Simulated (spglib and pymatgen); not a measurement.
A powder of Ba₂ScTaO₆ is cubic.

Simulated powder pattern, Cu Kα1, λ = 1.54056 Å (kinematic, ideal powder, no thermal factors, no anomalous dispersion; the 18 strongest lines at most, above 1 %, up to 2θ = 90°):

```
2θ (°)  I/Imax (%)
------  ----------
18.47           20
30.38          100
35.79           11
37.44          3.3
43.50           31
47.63          5.0
53.98           41
57.55          4.6
63.21           19
66.47          4.6
71.73           18
74.81          1.6
79.86          6.3
82.84          2.6
87.78           22
```

Q: What lattice and cell parameters give these lines?

A: With 1/d² = (h² + k² + l²)/a², the values of sin²θ stand in the ratios 3 : 8 : 11 : 12 : 16 : 19 : 24 : 27 : 32 : 35 : 40 : 43 : 48 : 51 : 56. Centring F, a = 8.3149 Å, b = 8.3149 Å, c = 8.3149 Å, α = 90.00°, β = 90.00°, γ = 90.00°. Lines: 18.47° (111), 30.38° (220), 35.79° (311), 37.44° (222), 43.50° (400), 47.63° (331), 53.98° (422), 57.55° (511)+(333), 63.21° (440), 66.47° (531), 71.73° (620), 74.81° (533), 79.86° (444), 82.84° (551)+(711), 87.78° (642). The structure behind the pattern has space group Fm-3m (No. 225); the lines alone need not fix it.

Coordinates from mp-1205823 of the Materials Project (computed, not measured). (spglib and pymatgen; tolerance 0.01 Å.)
